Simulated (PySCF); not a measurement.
Gas-phase reaction: 2 InCl2 + 3 InF3 ⇌ 4 ClF + 5 InF

Method: PySCF energies plus ideal-gas RRHO corrections (1 bar). † marks an energy on the PBE0/def2-TZVP geometry and frequencies; other levels use their own. MP2 freezes the core. Open shells (unrestricted): InCl2 (multiplicity 2); the rest are closed-shell singlets. In: scalar-relativistic def2 core potential, no spin-orbit coupling. InCl2: computed as isolated molecules; such fragments, hydroxides, amides, oligomers or adducts are transient or little studied in the gas. MP2 isn't extrapolated to the basis-set limit.

```
level               ΔH°(298 K), kJ
------------------  --------------
BLYP/def2-TZVP†         (withheld)
HF/def2-TZVP†                 1350
MP2/def2-SVP†           (withheld)
MP2/def2-TZVPP†         (withheld)
PBE/def2-SVP            (withheld)
PBE0/def2-QZVP†               1161
PBE0/def2-TZVP                1159
ωB97X-V/def2-TZVP†            1215
```

Q: What belongs in the gaps?

A: 
- BLYP/def2-TZVP†, ΔH°(298 K), kJ: 950
- MP2/def2-SVP†, ΔH°(298 K), kJ: 1430
- MP2/def2-TZVPP†, ΔH°(298 K), kJ: 1228
- PBE/def2-SVP, ΔH°(298 K), kJ: 1110
